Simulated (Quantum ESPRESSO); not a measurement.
## Band energies of KTlO2

```
KTlO2
1.0
    1.72438     0.99557     6.05441
   -1.72438     0.99557     6.05441
    0.00000    -1.99114     6.05441
O K Tl
2 1 1
Cartesian
  0.00000   0.00000  13.30770
  0.00000   0.00000   4.85552
  0.00000   0.00000   9.08161
  0.00000   0.00000   0.00000
```

PBE (stringent potentials; pw.x of Quantum ESPRESSO, ONCV potentials, without SOC); path ΓLB1,BZΓX,QFP1Z,LP; energies in eV from the valence-band maximum.

| k (1/Å) | point | band 17 | band 18 | band 19 | band 20 | band 21 | band 22 | band 23 | band 24 |
|---|---|---|---|---|---|---|---|---|---|
| 0.00 | Γ | -0.91 | -0.91 | -0.60 | -0.12 | -0.12 | 1.03 | 5.42 | 6.34 |
| 0.21 |  | -1.21 | -0.99 | -0.64 | -0.31 | -0.13 | 1.51 | 5.67 | 6.50 |
| 0.53 |  | -1.79 | -1.38 | -1.24 | -0.55 | -0.10 | 2.75 | 6.12 | 7.35 |
| 0.85 |  | -2.92 | -1.81 | -1.59 | -0.29 | -0.04 | 3.59 | 5.65 | 7.06 |
| 1.07 | L | -3.30 | -1.92 | -1.68 | -0.18 | -0.02 | 3.80 | 5.46 | 6.84 |
| 1.40 |  | -2.97 | -1.99 | -1.69 | -0.45 | -0.26 | 3.94 | 6.30 | 7.36 |
| 1.74 | B1 | -2.44 | -2.33 | -2.11 | -0.36 | -0.30 | 4.11 | 7.28 | 7.65 |
| 1.74 | B | -2.44 | -2.33 | -2.11 | -0.36 | -0.30 | 4.11 | 7.28 | 7.65 |
| 1.84 |  | -2.55 | -2.40 | -1.91 | -0.28 | -0.28 | 4.07 | 7.28 | 7.42 |
| 2.16 |  | -2.38 | -2.06 | -1.29 | -0.31 | -0.21 | 3.48 | 6.75 | 7.33 |
| 2.47 |  | -1.49 | -1.29 | -0.90 | -0.69 | -0.14 | 2.59 | 5.71 | 7.00 |
| 2.68 |  | -1.20 | -1.04 | -1.03 | -0.31 | -0.06 | 2.17 | 4.95 | 6.37 |
| 2.89 | Z | -1.27 | -1.02 | -1.02 | 0.00 | 0.00 | 2.03 | 4.60 | 6.15 |
| 3.02 |  | -1.19 | -1.00 | -1.00 | -0.02 | -0.02 | 1.89 | 4.72 | 6.18 |
| 3.41 | Γ | -0.91 | -0.91 | -0.60 | -0.12 | -0.12 | 1.03 | 5.42 | 6.34 |
| 3.61 |  | -1.20 | -1.01 | -0.65 | -0.26 | -0.15 | 1.50 | 5.67 | 6.49 |
| 3.93 |  | -1.69 | -1.62 | -0.90 | -0.46 | -0.39 | 2.79 | 6.34 | 7.14 |
| 4.24 |  | -2.25 | -2.08 | -1.36 | -0.56 | -0.46 | 3.64 | 6.60 | 7.59 |
| 4.45 |  | -2.38 | -2.35 | -1.77 | -0.50 | -0.38 | 3.96 | 6.89 | 7.81 |
| 4.65 | X | -2.43 | -2.29 | -2.14 | -0.41 | -0.28 | 4.11 | 7.26 | 7.72 |
| 4.65 | Q | -2.43 | -2.29 | -2.14 | -0.41 | -0.28 | 4.11 | 7.26 | 7.72 |
| 5.00 |  | -2.83 | -2.02 | -1.54 | -0.43 | -0.18 | 3.78 | 6.55 | 6.67 |
| 5.23 | F | -2.97 | -1.79 | -1.31 | -0.49 | -0.18 | 3.58 | 6.24 | 6.35 |
| 5.23 | P1 | -3.07 | -1.81 | -1.38 | -0.39 | -0.14 | 3.62 | 5.91 | 6.68 |
| 5.39 |  | -2.93 | -1.69 | -1.25 | -0.41 | -0.17 | 3.47 | 6.06 | 6.86 |
| 5.64 |  | -2.19 | -1.37 | -0.98 | -0.60 | -0.19 | 2.98 | 6.12 | 7.16 |
| 5.81 |  | -1.56 | -1.18 | -0.89 | -0.69 | -0.16 | 2.57 | 5.67 | 6.93 |
| 6.06 |  | -1.22 | -1.04 | -1.02 | -0.21 | -0.04 | 2.12 | 4.83 | 6.29 |
| 6.22 | Z | -1.27 | -1.02 | -1.02 | 0.00 | 0.00 | 2.03 | 4.60 | 6.15 |
| 6.22 | L | -3.30 | -1.92 | -1.68 | -0.18 | -0.02 | 3.80 | 5.46 | 6.84 |
| 6.57 | P | -3.07 | -1.81 | -1.38 | -0.39 | -0.14 | 3.62 | 5.91 | 6.68 |

The PBE gap is indirect, 1.03 eV, from Z to Γ; the smallest direct gap is 1.15 eV. Another valence extremum on the path lies within 0.02 eV, too close to call.

Spin-orbit coupling is left out; with 6p states at a band edge it can lower the gap by many tenths of an eV, most of a small gap.

Geometry relaxed with PBEsol.

The structure is a Materials Project entry; no match was found in the copy of COD used, and its stability was not checked.
